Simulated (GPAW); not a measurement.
# Work function of 2H-HfI2 monolayer at several levels, part 2 of 2

How far do functional and basis move the work function of 2H-HfI2 monolayer? Where a layer proves gapped, the work function hangs on where the smearing puts the Fermi level, and the band edges take its place.

GPAW 26.7.0; GPAW, PAW setups; layer in a repeated cell with vacuum, relaxation of atoms and in-plane cell (the session's first sound run).

So far, upper work function (eV): step 3 (plane waves, PBE) 2.86; step 4 (self-consistent run: xc = "revPBE") 2.75; step 5 (self-consistent run: xc = "RPBE") 2.75; step 6 (OptPBE vdW: xc = "optPBE-vdW", GPAW, PAW setups, GPAW) 3.13; step 7 (self-consistent run: xc = "vdW-DF2", GPAW, PAW setups, GPAW) 3.31.

### Step 8. Self-consistent run: xc = "LDA"

Level of this step: GPAW, PAW setups; slab in vacuum (GPAW).

The same geometry under LDA, to see how far the functional moves the levels against the vacuum.

run.py

```python
import json
import numpy as np
from ase import Atoms
from gpaw import GPAW, PW

slab = Atoms(
    ['I', 'Hf', 'I'],
    positions=[
        [0.00000, 2.17711, 9.00000],
        [0.00000, -0.00000, 10.94996],
        [0.00000, 2.17711, 12.89990]],
    cell=[[3.77086, -0.0, 0.0], [-1.88543, 3.26565, 0.0], [0.0, 0.0, 21.8999]],
    pbc=[True, True, False])

slab.calc = GPAW(mode=PW(400), xc='LDA', kpts={'size': (9, 9, 1), 'gamma': True},
                 occupations={'name': 'fermi-dirac', 'width': 0.05}, nbands='160%',
                 convergence={'density': 1e-05}, maxiter=200,
                 poissonsolver={'dipolelayer': 'xy'},
                 symmetry={'tolerance': 1e-3}, txt='slab.txt')
result = {}
energy = slab.get_potential_energy()
fermi = slab.calc.get_fermi_level()
v = slab.calc.get_electrostatic_potential().mean((0, 1)) - fermi
n = slab.calc.get_pseudo_density().mean((0, 1))
L = slab.cell[2, 2]
z = np.arange(len(v)) * L / len(v)
low, high = slab.positions[:, 2].min(), slab.positions[:, 2].max()
below, above = np.interp([low - 6.8, high + 6.8], z, v)
slopes = [np.interp(x, z, np.gradient(v, z)) for x in (low - 6.8, high + 6.8)]
eps = np.array([[slab.calc.get_eigenvalues(k, s) for k in range(len(slab.calc.get_ibz_k_points()))]
                for s in range(slab.calc.get_number_of_spins())]) - fermi
top, bottom = eps[eps < 0].max(), eps[eps > 0].min()
dipole = slab.get_dipole_moment()[2]
print(f'energy {energy:.4f} eV, Fermi level {fermi:.4f} eV, dipole {dipole:.5f} e A')
print(f'potential 6.8 A off the faces, from the Fermi level: lower {below:.4f} eV, upper {above:.4f} eV')
print(f'slope of the potential there: lower {slopes[0]:.5f}, upper {slopes[1]:.5f} eV/A')
print(f'nearest levels on the mesh: {top:.4f} and {bottom:.4f} eV')
print('magnetic moment', round(slab.get_magnetic_moment(), 3))
result.update(energy=energy, fermi=fermi, dipole=dipole, below=below, above=above, slopes=slopes, edges=[top, bottom],
              z=z.tolist(), v=v.tolist(), n=n.tolist(), positions=slab.positions.tolist(),
              forces=slab.get_forces(apply_constraint=False).tolist(), moments=slab.get_magnetic_moments().tolist())
json.dump(result, open('result.json', 'w'))
```

Command:

```console
$ OMP_NUM_THREADS=1 OPENBLAS_NUM_THREADS=1 python run.py
```

Log:

```text
energy -14.4355 eV, Fermi level 0.5901 eV, dipole 0.00018 e A
potential 6.8 A off the faces, from the Fermi level: lower 3.1250 eV, upper 3.1240 eV
slope of the potential there: lower -0.00004, upper 0.00004 eV/A
nearest levels on the mesh: -0.3458 and 0.4218 eV
magnetic moment 0.0
```

The job ended after 41 s (1 thread of Intel Xeon Platinum 8175M at 2.50GHz (Skylake/Cascade Lake), shared host; peak memory 0.2 GiB).

This step gave:

* dipole along the normal: 1.82e-4 e·Å
* levels nearest the Fermi level on the mesh: -0.3458, 0.4218 eV from the Fermi level
* upper work function: 3.124 eV
* lower work function: 3.125 eV
* upper ionisation energy: 3.470 eV

Table of electrostatic potential energy of an electron (without an applied field's), less the Fermi level, planar mean by z:

```csv
z (Å),"electrostatic potential energy of an electron (without an applied field's), less the Fermi level, planar mean (eV)"
0,3.12
1,3.13
2,3.13
3,3.12
4,3.12
5,3.12
6,3.11
7,2.95
8,-0.161
9,-20.0
10,-4.17
11,-16.1
12,-4.30
13,-19.3
14,0.660
15,2.99
16,3.12
17,3.12
18,3.12
19,3.12
20,3.12
21,3.12
```

The highest filled level lies 0.346 eV under the Fermi level, so the ionisation energy from the upper face is 3.124 + 0.346 = 3.470 eV, against 3.220 eV in the base run.

### Step 9. Real-space grid: mode = "fd"

A real-space grid is a second complete basis, so it checks the plane-wave result.

Changes to run.py since step 8:

```diff
@@ -3,3 +3,3 @@
 from ase import Atoms
-from gpaw import GPAW, PW
+from gpaw import GPAW
 
@@ -14,3 +14,3 @@
 
-slab.calc = GPAW(mode=PW(400), xc='LDA', kpts={'size': (9, 9, 1), 'gamma': True},
+slab.calc = GPAW(mode='fd', h=0.18, xc='PBE', kpts={'size': (9, 9, 1), 'gamma': True},
                  occupations={'name': 'fermi-dirac', 'width': 0.05}, nbands='160%',
```

Log:

```text
energy -12.5039 eV, Fermi level -2.8560 eV, dipole 0.00008 e A
potential 6.8 A off the faces, from the Fermi level: lower 2.8565 eV, upper 2.8555 eV
slope of the potential there: lower -0.00000, upper 0.00000 eV/A
nearest levels on the mesh: -0.3646 and 0.4404 eV
magnetic moment 0.0
```

Wall time 2.6 min (1 thread); peak memory 0.54 GiB.

Numbers from this step:

| Item | Value |
| --- | --- |
| dipole along the normal | 7.83e-5 e·Å |
| levels nearest the Fermi level on the mesh | -0.3646, 0.4404 eV from the Fermi level |
| upper work function | 2.855 eV |
| lower work function | 2.857 eV |
| upper ionisation energy | 3.220 eV |

The electrostatic potential energy of an electron (without an applied field's), less the Fermi level, planar mean by z:

| z (Å) | electrostatic potential energy of an electron (without an applied field's), less the Fermi level, planar mean (eV) |
| --- | --- |
| 0 | 2.86 |
| 1 | 2.86 |
| 2 | 2.86 |
| 3 | 2.86 |
| 4 | 2.86 |
| 5 | 2.86 |
| 6 | 2.84 |
| 7 | 2.67 |
| 8 | -0.434 |
| 9 | -20.4 |
| 10 | -4.54 |
| 11 | -16.5 |
| 12 | -4.68 |
| 13 | -19.7 |
| 14 | 0.384 |
| 15 | 2.72 |
| 16 | 2.85 |
| 17 | 2.85 |
| 18 | 2.86 |
| 19 | 2.86 |
| 20 | 2.86 |
| 21 | 2.86 |

The highest filled level lies 0.365 eV under the Fermi level, so the ionisation energy from the upper face is 2.855 + 0.365 = 3.220 eV, against 3.220 eV in the base run.

### Step 10. Atomic orbitals: mode = "lcao"

Atom-centred orbitals end a few angstrom from the surface, which tests how much the density's tail matters.

Changes to run.py since step 9:

```diff
@@ -14,4 +14,4 @@
 
-slab.calc = GPAW(mode='fd', h=0.18, xc='PBE', kpts={'size': (9, 9, 1), 'gamma': True},
-                 occupations={'name': 'fermi-dirac', 'width': 0.05}, nbands='160%',
+slab.calc = GPAW(mode='lcao', basis='dzp', h=0.18, xc='PBE', kpts={'size': (9, 9, 1), 'gamma': True},
+                 occupations={'name': 'fermi-dirac', 'width': 0.05}, nbands='120%',
                  convergence={'density': 1e-05}, maxiter=200,
```

Log:

```text
energy -11.6462 eV, Fermi level -2.4330 eV, dipole 0.00008 e A
potential 6.8 A off the faces, from the Fermi level: lower 2.4335 eV, upper 2.4325 eV
slope of the potential there: lower -0.00000, upper -0.00000 eV/A
nearest levels on the mesh: -0.3796 and 0.4540 eV
magnetic moment 0.0
```

Elapsed: 2.6 min, on 1 thread; peak memory 0.33 GiB.

Numbers from this step:

```yaml
dipole_along_the_normal: 7.82e-5 e·Å
levels_nearest_the_fermi_level_on_the_mesh: -0.3796, 0.4540 eV from the Fermi level
upper_work_function: 2.432 eV
lower_work_function: 2.434 eV
upper_ionisation_energy: 2.812 eV
```

Table of electrostatic potential energy of an electron (without an applied field's), less the Fermi level, planar mean by z:

```csv
z (Å),"electrostatic potential energy of an electron (without an applied field's), less the Fermi level, planar mean (eV)"
0,2.43
1,2.43
2,2.43
3,2.43
4,2.43
5,2.43
6,2.43
7,2.34
8,-0.605
9,-20.5
10,-4.80
11,-16.5
12,-4.95
13,-19.8
14,0.200
15,2.37
16,2.43
17,2.43
18,2.43
19,2.43
20,2.43
21,2.43
```

The highest filled level lies 0.380 eV under the Fermi level, so the ionisation energy from the upper face is 2.432 + 0.380 = 2.812 eV, against 3.220 eV in the base run.

### Step 11. The ladder

Times are for 1 thread of Intel Xeon Platinum 8175M at 2.50GHz (Skylake/Cascade Lake), shared host. The runs compared:

| no. | run | upper ionisation energy (eV) | time | memory (GiB) |
| --- | --- | --- | --- | --- |
| 1 | pw | 3.220 | 46 s | 0.21 |
| 2 | revPBE | 3.119 | 45 s | 0.21 |
| 3 | RPBE | 3.124 | 48 s | 0.21 |
| 4 | optPBE vdW | 3.483 | 69 s | 0.38 |
| 5 | vdW DF2 | 3.646 | 71 s | 0.38 |
| 6 | LDA | 3.470 | 41 s | 0.2 |
| 7 | fd | 3.220 | 2.6 min | 0.54 |
| 8 | lcao | 2.812 | 2.6 min | 0.33 |

### Step 12. Side by side

Results and costs are gathered.

This step: comparison of work functions, dipole and cost (GPAW 26.7.0).

Ladder, by row:

| step | code | work function, upper (eV) | work function, lower (eV) | dipole (e Å) | wall time (s) | peak memory (GiB) | threads |
| --- | --- | --- | --- | --- | --- | --- | --- |
| pw | GPAW | 2.855 | 2.856 | 1.79e-4 | 46.03 | 0.21 | 1 |
| revPBE | GPAW | 2.746 | 2.747 | 1.78e-4 | 44.91 | 0.21 | 1 |
| RPBE | GPAW | 2.754 | 2.755 | 1.78e-4 | 48.48 | 0.21 | 1 |
| optPBE-vdW | GPAW | 3.128 | 3.129 | 1.78e-4 | 69.22 | 0.38 | 1 |
| vdW-DF2 | GPAW | 3.311 | 3.312 | 1.78e-4 | 71.37 | 0.38 | 1 |
| LDA | GPAW | 3.124 | 3.125 | 1.82e-4 | 41.08 | 0.2 | 1 |
| fd | GPAW | 2.855 | 2.857 | 7.83e-5 | 156.9 | 0.54 | 1 |
| lcao | GPAW | 2.432 | 2.434 | 7.82e-5 | 157.1 | 0.33 | 1 |

### Step 13. A changed run

One more run, with changed settings.

This step: GPAW, PAW setups; slab in vacuum (GPAW 26.7.0).

Changes to run.py since step 10:

```diff
@@ -3,3 +3,3 @@
 from ase import Atoms
-from gpaw import GPAW
+from gpaw import GPAW, PW
 
@@ -14,5 +14,5 @@
 
-slab.calc = GPAW(mode='lcao', basis='dzp', h=0.18, xc='PBE', kpts={'size': (9, 9, 1), 'gamma': True},
-                 occupations={'name': 'fermi-dirac', 'width': 0.05}, nbands='120%',
-                 convergence={'density': 1e-05}, maxiter=200,
+slab.calc = GPAW(mode=PW(400), xc='PBE', kpts={'size': (9, 9, 1), 'gamma': True},
+                 occupations={'name': 'fermi-dirac', 'width': 0.05}, nbands='100%',
+                 convergence={'density': 1e-05}, maxiter=75,
                  poissonsolver={'dipolelayer': 'xy'},
```

Log:

```text
ValueError: zero-size array to reduction operation minimum which has no identity
```

The job ended after 36 s (1 thread; peak memory 0.2 GiB).

The run ended with an error.

The program's message: “ValueError: zero-size array to reduction operation minimum which has no identity”

The change that led to it: nbands = "100 % of the filled bands".

### Step 14. Summary of results

```json
{
 "work function, both faces (Fermi level placed in the gap by the smearing)": "2.86 eV",
 "ionisation energy from the upper face (highest filled level on the mesh)": "3.22 eV",
 "electron affinity from the upper face (lowest empty Kohn-Sham level on the mesh)": "2.41 eV",
 "dipole along the normal": "1.8e-4 e Å, near the numerical noise"
}
```

In words: With plane waves and PBE the ionisation energy from the upper face is 3.22 eV and the Kohn-Sham electron affinity 2.41 eV. The levels nearest the Fermi level on the mesh lie 0.805 eV apart, so the slab is gapped there: the smearing puts the Fermi level inside the gap, and from either face the ionisation energy is the work function plus 0.36 eV. Both are Kohn-Sham levels on the mesh, and semilocal gaps are too small, so the affinity tends to come out too large and the ionisation energy too small. Work functions of a gapped slab move with the place of the Fermi level in the gap; over the runs without a planted fault the highest filled level on the mesh lies 2.81 (lcao) to 3.65 eV (vdW-DF2) under the upper vacuum level. The starting lattice was a guess from atomic radii; the relaxation moved it by -7 %. With elements this heavy, spin-orbit coupling can move band edges by tenths of an eV. The layer's cell and atoms come from the relaxation; spin-orbit coupling and temperature are left out.

[Logs are printed without paths, hosts, clocks, repeated set-up lines and the standing remarks that a program may print on its own settings, such as how far it seeks lower states.]

[Hosts, paths, dates, database ids (printed as entryN), source tags and the programs' standing remarks are cut or masked in the printed files.]
